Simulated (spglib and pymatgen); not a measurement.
**K2LiAlF6 structure problem**

A powder of K$_{2}$LiAlF$_{6}$ is cubic.

Simulated powder pattern, Cu Kα, λ = 1.54184 Å (kinematic, ideal powder, no thermal factors, no anomalous dispersion; the 18 strongest lines at most, above 1 %, up to 2θ = 90°):

```csv
2θ (°),I/Imax (%)
19.27,34
31.72,60
37.38,4.0
39.11,100
45.47,88
56.50,19
60.27,7.5
66.27,44
69.73,4.1
75.34,11
79.72,20
84.04,13
87.26,3.6
```

Assign Miller indices and find the cell.

With 1/d² = (h² + k² + l²)/a², the values of sin²θ stand in the ratios 3 : 8 : 11 : 12 : 16 : 24 : 27 : 32 : 35 : 40 : 44 : 48 : 51. Centring F, a = b = c = 7.979 Å, α = β = γ = 90.00°. Lines: 19.27° (111), 31.72° (220), 37.38° (311), 39.11° (222), 45.47° (400), 56.50° (422), 60.27° (511)+(333), 66.27° (440), 69.73° (531), 75.34° (620), 79.72° (622), 84.04° (444), 87.26° (551)+(711). The structure behind the pattern has space group Fm-3m (No. 225); the lines alone need not fix it.

Structure: Materials Project mp-9839, relaxed with DFT. Analysis: spglib and pymatgen, 0.01 Å.
